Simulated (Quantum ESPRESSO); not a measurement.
An isovalent swap in RbBr: field gradients

Host, cell and atoms relaxed with PBE and no dispersion term (field gradients by PBE PAW (JTH datasets; density from pw.x of a modified build of Quantum ESPRESSO, gradients reconstructed from it by a script), 20 Ha, k-mesh 3×3×3 through Γ):

| site | site symmetry | Vzz (a.u.) | η_Q | ∣C_Q∣ (MHz) |
|---|---|---|---|---|
| Rb (atoms 1, 3, 5, 7) | m-3m | 0 | – | 0 (⁸⁵Rb) |
| Br (atoms 2, 4, 6, 8) | m-3m | 0 | – | 0 (⁷⁹Br) |

Its cell: a = b = c = 7.0438 Å, α = β = γ = 90.00°.

Changed cell (atom 1 is the new one; 20 Ha, k-mesh 4×4×4 through Γ):

```yaml
crystal:
  lattice:
    - [6.95781, 0.00000, 0.00000]
    - [0.00000, 6.95781, 0.00000]
    - [0.00000, 0.00000, 6.95781]
  atoms:
    - { symbol: K, position: [0.00000, 0.00000, 0.00000] }
    - { symbol: Br, position: [0.50000, 0.00000, 0.00000] }
    - { symbol: Rb, position: [0.00000, 0.50000, 0.50000] }
    - { symbol: Br, position: [0.50000, 0.50000, 0.50000] }
    - { symbol: Rb, position: [0.50000, 0.00000, 0.50000] }
    - { symbol: Br, position: [0.00000, 0.00000, 0.50000] }
    - { symbol: Rb, position: [0.50000, 0.50000, 0.00000] }
    - { symbol: Br, position: [0.00000, 0.50000, 0.00000] }
```
The cell was made here from a computed Materials Project entry: one of 4 Rb replaced by K, cell and atoms relaxed (PBE without dispersion, pw.x of Quantum ESPRESSO, symmetry kept). The parent is RbBr in Fm-3m; whether this form has been observed was not checked. The swapped cell is a model, not a known phase. Stability against distortions was not tested.

Quadrupole moments taken as inputs (sizes, barn, from the tables of PySCF and pymatgen): ⁸⁵Rb 0.276, ⁷⁹Br 0.313, ³⁹K 0.0585.

Principal values are ordered |Vxx| ≤ |Vyy| ≤ |Vzz|, η = (Vxx − Vyy)/Vzz, and C_Q = eQVzz/h is given by its size. Cores are frozen. Against all-electron runs on small test molecules, this scheme's |Vzz| missed by −5 % on Br.

Problem. What do the sites of the changed cell show?

Solution. 
| site | distance to atom 1 (Å) | Vzz (a.u.) | η_Q | ∣C_Q∣ (MHz) |
|---|---|---|---|---|
| K (atom 1) | – | 0 | – | 0 |
| Br1 (atoms 2, 6, 8) | 3.48 | 0.207 | 0.00 | 15.2 |
| Rb (atoms 3, 5, 7) | 4.92 | under 0.02 | – | under 1.3 |
| Br2 (atom 4) | 6.03 | 0 | – | 0 |
The swap repeats in every cell, so this is an ordered compound and not a dilute impurity.
